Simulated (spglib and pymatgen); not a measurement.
PrP$_{5}$: a form to analyse

An unreduced description of a crystal follows.

```yaml
crystal:
  lattice:
    - [-0.45364, -1.66471, 10.92280]
    - [-1.71073, 10.56237, -4.68372]
    - [-2.80929, 4.80330, -7.82462]
  atoms:
    - { symbol: P, position: [0.04133, 0.50283, 0.87243] }
    - { symbol: P, position: [0.33042, 0.90893, 0.53623] }
    - { symbol: P, position: [0.09592, 0.59271, 0.17679] }
    - { symbol: P, position: [0.82645, 0.90939, 0.75099] }
    - { symbol: P, position: [0.33042, 0.90893, 0.97461] }
    - { symbol: P, position: [0.53736, 0.50329, 0.08719] }
    - { symbol: P, position: [0.09592, 0.59271, 0.49749] }
    - { symbol: P, position: [0.77186, 0.81951, 0.44663] }
    - { symbol: P, position: [0.53736, 0.50329, 0.64881] }
    - { symbol: P, position: [0.77186, 0.81951, 0.12593] }
    - { symbol: Pr, position: [0.77434, 0.21608, 0.89219] }
    - { symbol: Pr, position: [0.09344, 0.19614, 0.73123] }
```

Question: Find the space group, the conventional cell and the occupied Wyckoff positions.

Answer: Monoclinic, point group 2/m, Pearson symbol mP12; the primitive cell holds 12 atoms. Sites, in one of the equivalent choices of origin:

Space group P2₁/m (No. 11); a = 5.0884 Å, b = 9.6015 Å, c = 5.4860 Å, α = 90.00°, β = 102.15°, γ = 90.00°

```
atom  site  symmetry       x       y       z
----  ----  --------  ------  ------  ------
Pr      2e         m  0.0100  0.7500  0.3504
P       2e         m  0.7033  0.2500  0.0958
P       4f         1  0.3866  0.0897  0.0486
P       4f         1  0.2972  0.0308  0.4006
```

Structure: Materials Project mp-9848, relaxed with DFT. Analysis: spglib and pymatgen, 0.01 Å.
